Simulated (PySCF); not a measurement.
Gas-phase reaction: BHCl2 + HCl = BCl3 + 2 H

Energies from PySCF (xtb for GFN2), thermal terms from the rigid-rotor harmonic-oscillator model, ideal gas at 1 bar. † marks an energy on the PBE0/def2-TZVP geometry and frequencies; other levels use their own. CCSD(T) freezes the core. 6-31G* has spherical d functions here. Open shells (unrestricted): H (multiplicity 2); the rest are closed-shell singlets. GFN2 has no spin-polarisation term. B3LYP is the form with VWN-RPA correlation. CCSD(T) isn't extrapolated to the basis-set limit; its ΔH°(298 K) is 343.9 kJ in def2-SVP and 372.9 kJ in def2-TZVPP. The harmonic model lacks anharmonicity and excited electronic states, which grow with temperature; levels with a mode under 35 cm⁻¹ are left out.

| level | ΔE electronic, kJ | ΔH°(298 K), kJ | ΔS°(298 K), J/K | ΔG°(1000 K), kJ |
|---|---|---|---|---|
| B3LYP/def2-TZVP† | 412 | 381 | 64 | 305 |
| BLYP/def2-TZVP† | 407 | 376 | 64 | 300 |
| CCSD(T)/def2-TZVPP† | 404 | 373 | 64 | 297 |
| GFN2-xTB | 526 | 498 | 68 | 417 |
| HF/6-31G* | 304 | 271 | 63 | 195 |
| M06-2X/def2-TZVP† | 393 | 362 | 64 | 286 |
| PBE/def2-TZVP† | 379 | 348 | 64 | 272 |
| ωB97M-V/def2-TZVP† | 395 | 365 | 64 | 289 |
ΔH° is lowest at HF/6-31G* and highest at GFN2-xTB. No reference value is set beside these.
